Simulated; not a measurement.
A set of cells, compared by their density of states at the Fermi level.

Cell A: TaN (P-6m2), 2 atoms in the cell; this is a cell whose start was taken from, or built on, an entry of a structure database, and that this text hasn't matched to a measured one, k-point mesh 12×18×18 on the run's own vectors.
```
TaN
1.0
    0.00000     0.00000     2.89768
    2.94999     0.00000     0.00000
   -1.47500     2.55477     0.00000
Ta N
1 1
Cartesian
  0.00000   0.00000   1.44884
  1.47500   0.85159   0.00000
```

Cell B: Ta5N6 (P6₃/mcm), 22 atoms in the cell; this is a cell whose start was taken from, or built on, an entry of a structure database, and that this text hasn't matched to a measured one, k-point mesh 7×7×4 on the run's own vectors.
```
Ta5N6
1.0
    5.21443     0.00000     0.00000
   -2.60722     4.51583     0.00000
    0.00000     0.00000    10.43798
Ta N
10 12
Direct
  0.67588   0.00000   0.75000
  0.32412   0.00000   0.25000
  0.67588   0.67588   0.25000
  0.32412   0.32412   0.75000
  0.00000   0.67588   0.75000
  0.00000   0.32412   0.25000
  0.33333   0.66667   0.50000
  0.66667   0.33333   0.50000
  0.66667   0.33333   0.00000
  0.33333   0.66667   0.00000
  0.33996   0.33996   0.37811
  0.66004   0.66004   0.62189
  0.00000   0.33996   0.87811
  0.00000   0.66004   0.12189
  0.66004   0.00000   0.37811
  0.33996   0.00000   0.62189
  0.66004   0.66004   0.87811
  0.33996   0.33996   0.12189
  0.00000   0.66004   0.37811
  0.00000   0.33996   0.62189
  0.33996   0.00000   0.87811
  0.66004   0.00000   0.12189
```

Cell C: Ta4N5 (I4/m), 9 atoms in the cell; this is a cell whose start was taken from, or built on, an entry of a structure database, and that this text hasn't matched to a measured one, k-point mesh 10×10×10 on the run's own vectors.
```xyz
9
Lattice="0.0000 0.0000 4.2865 -3.4452 3.4452 2.1432 -3.4452 -3.4452 2.1432" Properties=species:S:1:pos:R:3 pbc="T T T"
Ta    -2.7217    -1.4901     4.2865
Ta    -4.1686     1.4901     4.2865
Ta    -1.9551     0.7235     2.1432
Ta    -4.9352    -0.7235     6.4297
N      0.0000     0.0000     2.1432
N     -4.7744    -0.6335     4.2865
N     -2.1159     0.6335     4.2865
N     -2.8117    -1.3293     2.1432
N     -4.0786     1.3293     6.4297
```

All numbers come from an electronic-structure code, plane waves with PAW, its PAW set soft_1, cutoff 500 eV. The structures are at rest with PBE; other levels are single points on them. Neutral cells; Fermi-Dirac smearing of at most 0.05 eV in the solids, energies taken to zero width. The lattices are those relaxed with PBE, so at other levels the solids can be strained. Larger cells are relaxed from a start prepared with the learned potential CHGNet, on a coarser mesh till forces fall under 0.03 eV/Å, which some starts already meet. The structures are the rest points that the relaxations reached, not proven lowest. Spin-orbit coupling is left out. A dispersion term ran beside these levels; it doesn't touch the electrons. Both spins, broadened by a Gaussian of 0.2 eV on the run's mesh.

**Question.** Predict the density of states at the Fermi level (states/eV per atom) of each cell with r2SCAN.

**Answer.** 
```csv
system,r2SCAN
A,0.03
B,0.32
C,0.18
```

With r2SCAN the value is lowest for A and highest for B.
